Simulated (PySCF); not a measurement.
Gas-phase reaction: W2O6 + 6 Cl2 ⇌ 2 WOCl4 + 4 ClO

Method: PySCF energies (xtb for GFN2) plus ideal-gas RRHO corrections (1 bar). † marks an energy on the PBE0/def2-TZVP geometry and frequencies; other levels use their own. Open shells (unrestricted): ClO (multiplicity 2, electronic degeneracy 4); the rest are closed-shell singlets. GFN2 has no spin-polarisation term. Spin-orbit splitting is ignored; it lowers the true energy and changes the entropy of ClO. B3LYP is the form with VWN-RPA correlation. W: scalar-relativistic def2 core potential, no spin-orbit coupling. W2O6: computed as isolated molecules; such fragments, hydroxides, amides, oligomers or adducts are transient or little studied in the gas. The harmonic model lacks anharmonicity and excited electronic states, which grow with temperature; levels with a mode under 35 cm⁻¹ are left out. Soft modes under 120 cm⁻¹ make the harmonic entropy rough for W2O6, WOCl4.

ΔH° and ΔS° at 298 K: B3LYP/def2-TZVP† 299 kJ, -49 J/K; BLYP/def2-TZVP† 301 kJ, -49 J/K; GFN2-xTB 176 kJ, -61 J/K.

**Question.** With the heat capacities included, give log10 K (1 bar) at 600, 1200, 1400, 1600, 2500 K from B3LYP/def2-TZVP†, BLYP/def2-TZVP†, GFN2-xTB.

**Answer.** 
```csv
T (K),B3LYP/def2-TZVP†,BLYP/def2-TZVP†,GFN2-xTB
600,-28.4,-28.5,-18.5
1200,-15.1,-15.1,-10.6
1400,-13.1,-13.2,-9.5
1600,-11.7,-11.7,-8.6
2500,-7.9,-7.9,-6.4
```
